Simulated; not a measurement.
Input:

Input for the program:
```yaml
crystal:
  periodic: [false, false, false]
  atoms:
    - {symbol: C, position_ang: [-2.68756916, 0.28922969, -0.79792983]}
    - {symbol: C, position_ang: [-1.88957038, 0.69591730, 0.45155728]}
    - {symbol: C, position_ang: [-1.11470813, -0.42925288, 1.02031281]}
    - {symbol: C, position_ang: [0.35870824, -0.45435116, 1.02473533]}
    - {symbol: C, position_ang: [0.88978620, -0.98164223, -0.32620604]}
    - {symbol: S, position_ang: [2.69599330, -1.19851472, -0.36068843]}
    - {symbol: C, position_ang: [3.22569496, 0.53803677, -0.38590502]}
    - {symbol: H, position_ang: [-3.26643441, 1.13251089, -1.16771215]}
    - {symbol: H, position_ang: [-2.01694787, -0.04553910, -1.58588369]}
    - {symbol: H, position_ang: [-3.37011489, -0.52318512, -0.56131208]}
    - {symbol: H, position_ang: [-1.22163947, 1.52403642, 0.20405407]}
    - {symbol: H, position_ang: [-2.61086535, 1.06090049, 1.19478336]}
    - {symbol: H, position_ang: [-1.64477770, -1.33905739, 1.24940915]}
    - {symbol: H, position_ang: [0.75688747, 0.55110265, 1.18455614]}
    - {symbol: H, position_ang: [0.73567887, -1.11354517, 1.81019345]}
    - {symbol: H, position_ang: [0.61742250, -0.30990581, -1.14032554]}
    - {symbol: H, position_ang: [0.48338927, -1.97201445, -0.52682052]}
    - {symbol: H, position_ang: [4.29417134, 0.53339874, -0.57200430]}
    - {symbol: H, position_ang: [3.02211614, 1.00437639, 0.57334130]}
    - {symbol: H, position_ang: [2.71100515, 1.06057621, -1.18705322]}
basis:
  gaussian:
    orbitals: def2-TZVP
hamiltonian:
  xc: b3lyp
  dispersion: d3bj
magnetization: {spin_polarized: true, initial_magnetization: 1}
relax: {f_tol: 0.002, max_steps: 150}
```

Q: Which total energy does the run end on?

A: -634.75396 Eh (B3LYP-D3(BJ)/def2-TZVP). The basis has 301 functions.

It need not be the lowest isomer of its formula.
